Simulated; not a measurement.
Trial structure: [Al(Me)2(NH3)]+ (intended: bonds 2 Al–C, 1 Al–N, 6 C–H, 3 H–N), bond C2-H5 stretched by 0.5 A.

```xyz
13

Al     0.0156     0.4292     0.1568
C      1.4957     1.0667    -0.9642
H      2.4108     0.4789    -0.8161
H      1.7501     2.1106    -0.7499
H      1.1447     0.9946    -2.5224
C     -1.4431     0.5689     1.4643
H     -2.1321    -0.2854     1.4120
H     -2.0417     1.4733     1.3169
H     -1.0670     0.6175     2.4949
N     -0.0226    -1.5813    -0.3692
H     -0.6614    -1.7527    -1.1495
H     -0.3387    -2.1855     0.3942
H      0.8903    -1.9353    -0.6675
```
Charge +1, spin multiplicity 1.

Q: Where does a relaxation with PBE0/def2-TZVP, restricted take it?

A: After 22 energy evaluations the energy has fallen by 190.7 kJ/mol and the intended bonds are there. Against the start: Newly counted as bonds: C2–H5 (1.60 → 1.09 Å). The end point (C1): minimum.

Final geometry:
```xyz
13

Al     0.0009     0.2683     0.0545
C      1.3466     1.1171    -1.0190
H      2.3506     0.7680    -0.7548
H      1.3323     2.2013    -0.8852
H      1.2071     0.9134    -2.0856
C     -1.3528     0.6224     1.3683
H     -2.3347     0.2538     1.0543
H     -1.4473     1.6943     1.5575
H     -1.1208     0.1409     2.3244
N      0.0097    -1.7078    -0.3417
H     -0.6835    -1.9592    -1.0483
H     -0.2136    -2.2756     0.4760
H      0.9060    -2.0375    -0.7002
```

Bonds are judged by distance (1.2 times the sum of covalent radii, 1.32 for bridging hydrogen, 1.5 where pieces are held stiffly; atoms across a flat four-ring of two O, N, S or halogen bridges, and doubly bridged s-block atoms, are not joined).
